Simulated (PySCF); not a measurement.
Method: PySCF 2.14.0 with B3LYP-D3(BJ)/def2-TZVP. All species are isolated molecules in the gas phase. One relaxed conformer stands for a flexible species; it need not be the lowest. B3LYP has the VWN-RPA correlation part, as in Gaussian. Excitations are Tamm–Dancoff values on a coarser integration grid. The basis has no diffuse functions, so Rydberg states are missing or too high.

Reference species (SMILES): `OC1=COC1` (H–O–C–C torsion 0°) (neutral, multiplicity 1).

* **HOMO–LUMO gap**: 5.94 eV
* **S1 oscillator strength**: 0.002
* **brightest of the four lowest singlets (TDA)**: 6.31 eV

Changed species: `OCC1=CO1`.

Question: What does the change do to the HOMO–LUMO gap, S1 oscillator strength and brightest of the four lowest singlets (TDA)?

Answer: the HOMO–LUMO gap decreases by 0.64 eV, to 5.30 eV; the S1 oscillator strength is nearly the same; the brightest of the four lowest singlets (TDA) falls by 1.53 eV, to 4.78 eV.
